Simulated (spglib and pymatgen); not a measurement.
An unreduced description of a crystal follows.

```cif
data_Cu2Sb4Tm2
_chemical_formula_sum 'Cu2 Sb4 Tm2'
_space_group_name_H-M_alt 'P 1'
_space_group_IT_number 1
_cell_length_a 4.26287
_cell_length_b 11.48082
_cell_length_c 10.66007
_cell_angle_alpha 50.835
_cell_angle_beta 113.571
_cell_angle_gamma 68.204
loop_
_space_group_symop_operation_xyz
  'x, y, z'
loop_
_atom_site_label
_atom_site_type_symbol
_atom_site_fract_x
_atom_site_fract_y
_atom_site_fract_z
_atom_site_occupancy
Cu1 Cu 0.21459 0.88904 0.43914 1
Cu2 Cu 0.71459 0.38904 0.93914 1
Sb1 Sb 0.21459 0.38904 0.43914 1
Sb2 Sb 0.87525 0.88904 0.59980 1
Sb3 Sb 0.05393 0.38904 0.77848 1
Sb4 Sb 0.71459 0.88904 0.93914 1
Tm1 Tm 0.46810 0.38904 0.19265 1
Tm2 Tm 0.46108 0.88904 0.18563 1
```

Q: What is the symmetry of this crystal? Give space group, standard cell and sites.

A: Tetragonal, point group 4/mmm, Pearson symbol tP8; the primitive cell holds 8 atoms. Sites, in one of the equivalent choices of origin:

Space group P4/nmm, origin choice 1 (No. 129); a = b = 4.263 Å, c = 9.771 Å, α = β = γ = 90.00°

| atom | site | symmetry | x | y | z |
|---|---|---|---|---|---|
| Tm | 2c | 4mm | 0.5000 | 0.0000 | 0.2465 |
| Cu | 2b | -4m2 | 0.5000 | 0.5000 | 0.5000 |
| Sb | 2a | -4m2 | 0.0000 | 0.0000 | 0.0000 |
| Sb | 2c | 4mm | 0.0000 | 0.5000 | 0.3393 |

Coordinates from mp-1079294 of the Materials Project (computed, not measured). Analysis: spglib and pymatgen, 0.01 Å.
